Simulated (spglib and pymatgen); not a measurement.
## Gd₂SnS₅: a form to analyse

Space group Pbam (No. 55); a = 7.7900 Å, b = 11.3656 Å, c = 3.8398 Å, α = 90.00°, β = 90.00°, γ = 90.00°

| atom | site | symmetry | x | y | z |
|---|---|---|---|---|---|
| Gd | 4h | ..m | 0.4685 | 0.1729 | 0.5000 |
| Sn | 2a | ..2/m | 0.0000 | 0.0000 | 0.0000 |
| S | 4g | ..m | 0.1735 | 0.1943 | 0.0000 |
| S | 2c | ..2/m | 0.0000 | 0.5000 | 0.0000 |
| S | 4h | ..m | 0.3296 | 0.4065 | 0.5000 |

Q: List the spots of the zero-order Laue zone for the beam along [010].

A: one of each Friedel pair, out to 0.93 1/Å (kinematic intensities, thin crystal, no double diffraction; above 0.5 % of the strongest):

```json
[
 {"hkl": "200", "g (1/Å)": "0.257", "d (Å)": "3.895", "I (%)": "59"},
 {"hkl": "001", "g (1/Å)": "0.260", "d (Å)": "3.840", "I (%)": "7.1"},
 {"hkl": "201", "g (1/Å)": "0.366", "d (Å)": "2.734", "I (%)": "2.7"},
 {"hkl": "2 0 -1", "g (1/Å)": "0.366", "d (Å)": "2.734", "I (%)": "2.7"},
 {"hkl": "400", "g (1/Å)": "0.513", "d (Å)": "1.947", "I (%)": "18"},
 {"hkl": "002", "g (1/Å)": "0.521", "d (Å)": "1.920", "I (%)": "100"},
 {"hkl": "202", "g (1/Å)": "0.581", "d (Å)": "1.722", "I (%)": "17"},
 {"hkl": "2 0 -2", "g (1/Å)": "0.581", "d (Å)": "1.722", "I (%)": "17"},
 {"hkl": "402", "g (1/Å)": "0.731", "d (Å)": "1.367", "I (%)": "9.3"},
 {"hkl": "4 0 -2", "g (1/Å)": "0.731", "d (Å)": "1.367", "I (%)": "9.3"},
 {"hkl": "600", "g (1/Å)": "0.770", "d (Å)": "1.298", "I (%)": "21"},
 {"hkl": "003", "g (1/Å)": "0.781", "d (Å)": "1.280", "I (%)": "1.3"},
 {"hkl": "203", "g (1/Å)": "0.822", "d (Å)": "1.216", "I (%)": "0.8"},
 {"hkl": "2 0 -3", "g (1/Å)": "0.822", "d (Å)": "1.216", "I (%)": "0.8"},
 {"hkl": "602", "g (1/Å)": "0.930", "d (Å)": "1.075", "I (%)": "13"},
 {"hkl": "6 0 -2", "g (1/Å)": "0.930", "d (Å)": "1.075", "I (%)": "13"}
]
```

The structure is the DFT-relaxed one (GGA, GGA+U or r2SCAN) of Materials Project entry mp-561122. (spglib and pymatgen; tolerance 0.01 Å.)
